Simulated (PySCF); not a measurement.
Gas-phase reaction: AlH₃.NH₃ + 3 AlCl₂NH₂ → 2 AlCl₃.NH₃ + 2 AlH + 2 NH₂

Method: PySCF energies plus ideal-gas RRHO corrections (1 bar). † marks an energy on the PBE0/def2-TZVP geometry and frequencies; other levels use their own. MP2 freezes the core. 6-31G* has spherical d functions here. Open shells (unrestricted): NH₂ (multiplicity 2); the rest are closed-shell singlets. B3LYP is the form with VWN-RPA correlation. Adducts (AlH₃.NH₃, AlCl₃.NH₃) have no counterpoise correction, and HF, PBE, BLYP, B3LYP and PBE0 lack dispersion. AlH₃.NH₃, AlCl₂NH₂: computed as isolated molecules; such fragments, hydroxides, amides, oligomers or adducts are transient or little studied in the gas. MP2 isn't extrapolated to the basis-set limit.

B3LYP/def2-TZVP† gives ΔH°(298 K) = 775 kJ.

### Question
What do PBE/def2-TZVP†, MP2/def2-TZVPP†, HF/6-31G* give?

### Answer
PBE/def2-TZVP†: 794 kJ; MP2/def2-TZVPP†: 846 kJ; HF/6-31G*: 563 kJ. For scale, ΔH°(298 K) is 775 kJ at this level, 790 kJ at ωB97M-V/def2-TZVP†, and runs from 563 to 1281 kJ over the 19 levels computed.
